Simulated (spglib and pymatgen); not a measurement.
Space group I4/mmm (No. 139); a = 3.7810 Å, b = 3.7810 Å, c = 14.8901 Å, α = 90.00°, β = 90.00°, γ = 90.00°

```
atom  site  symmetry       x       y       z
----  ----  --------  ------  ------  ------
Zr      4e       4mm  0.0000  0.0000  0.3207
Ti      4c      mmm.  0.0000  0.5000  0.0000
As      4e       4mm  0.0000  0.0000  0.1294
```

**Question.** Generate every atomic position in the conventional cell.

**Answer.** 12 atoms, in fractional coordinates:

| atom | x | y | z |
|---|---|---|---|
| Zr | 0.0000 | 0.0000 | 0.3207 |
| Zr | 0.0000 | 0.0000 | 0.6793 |
| Zr | 0.5000 | 0.5000 | 0.1793 |
| Zr | 0.5000 | 0.5000 | 0.8207 |
| Ti | 0.0000 | 0.5000 | 0.0000 |
| Ti | 0.0000 | 0.5000 | 0.5000 |
| Ti | 0.5000 | 0.0000 | 0.0000 |
| Ti | 0.5000 | 0.0000 | 0.5000 |
| As | 0.0000 | 0.0000 | 0.1294 |
| As | 0.0000 | 0.0000 | 0.8706 |
| As | 0.5000 | 0.5000 | 0.3706 |
| As | 0.5000 | 0.5000 | 0.6294 |

The structure is the DFT-relaxed one (GGA, GGA+U or r2SCAN) of Materials Project entry mp-30147. By spglib and pymatgen, symprec 0.01 Å.
